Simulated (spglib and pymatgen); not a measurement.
TlNiF3 structure problem

TlNiF$_{3}$: cubic, a = 4.0874 Å, b = 4.0874 Å, c = 4.0874 Å, α = 90.00°, β = 90.00°, γ = 90.00°.

Q: Give the spacings of the planes (3 1 -2) and (-1 1 3) and the angle between them.

A: d(3 1 -2) = 1.092 Å, d(-1 1 3) = 1.232 Å, angle between normals 130.1°; both lie in the zone [5 -7 4].

Q: Give the spacings of the planes (0 3 -2) and (2 -2 1) and the angle between them.

A: d(0 3 -2) = 1.134 Å, d(2 -2 1) = 1.362 Å, angle between normals 137.7°; both lie in the zone [-1 -4 -6].

Q: Give the spacings of the planes (023) and (3 -1 -2) and the angle between them.

A: d(023) = 1.134 Å, d(3 -1 -2) = 1.092 Å, angle between normals 126.4°; both lie in the zone [-1 9 -6].

The structure is the DFT-relaxed one (GGA, GGA+U or r2SCAN) of Materials Project entry mp-998761. (spglib and pymatgen; tolerance 0.01 Å.)
